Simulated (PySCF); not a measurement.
Gas-phase reaction: 3 GaH(CH3)2 + CH4 + C2H2 (acetylene) → 3 Ga(CH3)3

Computed with PySCF and rigid-rotor harmonic-oscillator thermochemistry at 1 bar. † marks an energy on the PBE0/def2-TZVP geometry and frequencies. CCSD(T) freezes the core. All species are closed-shell singlets. Ga: all electrons, no relativistic terms. Methyl groups turn as free rotors in GaH(CH3)2, Ga(CH3)3. GaH(CH3)2: computed as isolated molecules; such fragments, hydroxides, amides, oligomers or adducts are transient or little studied in the gas. CCSD(T) isn't extrapolated to the basis-set limit. The harmonic model lacks anharmonicity and excited electronic states, which grow with temperature; levels with a mode under 35 cm⁻¹ are left out.

ΔH° and ΔS° at 298 K: BLYP/def2-TZVP† -258 kJ, -277 J/K; CCSD(T)/def2-SVP† -295 kJ, -277 J/K; HF/def2-TZVP† -250 kJ, -277 J/K; PBE/def2-TZVP† -320 kJ, -277 J/K; PBE0/def2-SVP† -347 kJ, -277 J/K.

Task: With the heat capacities included, give log10 K (1 bar) at 500, 800, 1200, 2000, 2500 K from BLYP/def2-TZVP†, CCSD(T)/def2-SVP†, HF/def2-TZVP†, PBE/def2-TZVP†, PBE0/def2-SVP†.

Result: 
```
T (K)  BLYP/def2-TZVP†  CCSD(T)/def2-SVP†  HF/def2-TZVP†  PBE/def2-TZVP†  PBE0/def2-SVP†
-----  ---------------  -----------------  -------------  --------------  --------------
500               12.5               16.3           11.6            19.0            21.7
800                2.3                4.7            1.8             6.4             8.1
1200              -3.3               -1.7           -3.6            -0.6             0.6
2000              -7.7               -6.7           -7.9            -6.0            -5.4
2500              -8.9               -8.2           -9.1            -7.7            -7.1
```
